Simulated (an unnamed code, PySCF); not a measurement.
This PySCF input computes a BLYP/def2-TZVPD energy:

```python
from pyscf import gto, scf, dft

mol = gto.M(
    atom='''
    C     0.41466782    0.50158874    0.00509006
    C     0.07856360   -0.84556659   -0.00881808
    O     0.64057280    1.63119465    0.01676927
    O    -1.12649914   -1.18078062   -0.01193652
    H     0.92802219   -1.53944518   -0.01629389
    ''',
    basis='def2-tzvpd',
    charge=0,
    spin=1,
    verbose=4,
)

mf = dft.UKS(mol, xc='blyp').density_fit(auxbasis='def2-universal-jkfit')
mf.grids.level = 3
mf.conv_tol = 1e-9
mf.max_cycle = 100
mf.max_memory = 1500
mf.kernel()
if not mf.converged:
    mf = mf.newton()
    mf.kernel(mf.make_rdm1())
for _ in range(2):
    mo, _, stable, _ = mf.stability(return_status=True)
    if stable:
        break
    mf.kernel(mf.make_rdm1(mo, mf.mo_occ))
mf.analyze()
```

### Question
Write an input for the same energy in the unnamed code and say what it gives.

### Answer

Input for the unnamed code:
```yaml
crystal:
  periodic: [false, false, false]
  atoms:
    - {symbol: C, position_ang: [0.41466782, 0.50158874, 0.00509006]}
    - {symbol: C, position_ang: [0.07856360, -0.84556659, -0.00881808]}
    - {symbol: O, position_ang: [0.64057280, 1.63119465, 0.01676927]}
    - {symbol: O, position_ang: [-1.12649914, -1.18078062, -0.01193652]}
    - {symbol: H, position_ang: [0.92802219, -1.53944518, -0.01629389]}
basis:
  gaussian:
    orbitals: def2-TZVPD
hamiltonian:
  xc: {name: BLYP}
magnetization: {spin_polarized: true, initial_magnetization: 1}
output: {forces: true}
```
It gives -227.25120 Eh, and PySCF -227.25125 Eh, a difference of 0.05 mEh, from the treatment of integrals and grids.

It need not be the lowest isomer of its formula.
